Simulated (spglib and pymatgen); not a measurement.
Total pair distribution g(r) of the ideal crystal, all pairs weighted alike, broadened by a Gaussian of σ = 0.08 Å:

```
r (Å) | g(r)
      1.6 |  0.00
      1.7 | # 0.08
      1.8 | ######### 1.26
      1.9 | ############################## 4.15
      2.0 | ##################### 2.89
      2.1 | ### 0.42
      2.2 |  0.01
      2.3 |  0.00
      2.4 |  0.00
      2.5 | # 0.11
      2.6 | ######### 1.31
      2.7 | ############################ 3.91
      2.8 | ##################### 2.91
      2.9 | #### 0.54
      3.0 |  0.03
      3.1 | # 0.10
      3.2 | #### 0.56
      3.3 | ##### 0.69
      3.4 | # 0.18
      3.5 | # 0.19
      3.6 | ########### 1.47
      3.7 | ###################### 3.02
      3.8 | ############### 2.01
      3.9 | ###### 0.82
      4.0 | # 0.16
      4.1 |  0.06
      4.2 | ### 0.46
      4.3 | ####### 0.97
      4.4 | ######### 1.25
      4.5 | ################### 2.59
      4.6 | ################# 2.31
      4.7 | ##### 0.70
      4.8 |  0.07
      4.9 |  0.00
      5.0 |  0.01
      5.1 | ## 0.28
      5.2 | ######### 1.19
      5.3 | ########### 1.54
      5.4 | ########## 1.40
      5.5 | ############# 1.74
      5.6 | ######## 1.04
      5.7 | ### 0.35
      5.8 | #### 0.49
      5.9 | ## 0.25
      6.0 | ## 0.26
```

Q: Pick the candidate that matches the pair distribution.
A) Y6WO12, R-3, hexagonal axes (No. 148), a = b = 9.7698 Å, c = 9.3214 Å, α = β = 90.00°, γ = 120.00°
B) Cs(WO3)2, Fd-3m, origin choice 1 (No. 227), a = b = c = 10.3613 Å, α = β = γ = 90.00°
C) Sb2WO6, P2₁ (No. 4), a = 5.5575 Å, b = 4.9745 Å, c = 9.2544 Å, α = γ = 90.00°, β = 96.47°
D) Cr2WO6, P4₂/mnm (No. 136), a = b = 4.5924 Å, c = 8.8581 Å, α = β = γ = 90.00°

A: B, Cs(WO3)2, Fd-3m, origin choice 1 (No. 227), a = b = c = 10.3613 Å, α = β = γ = 90.00°

Other candidates: Sb2WO6, DFT-relaxed, Materials Project mp-28918; Cr2WO6, DFT-relaxed, Materials Project mp-19894; Y6WO12, DFT-relaxed, Materials Project mp-19005.

Coordinates from mp-21857 of the Materials Project (computed, not measured). (spglib and pymatgen; tolerance 0.01 Å.)
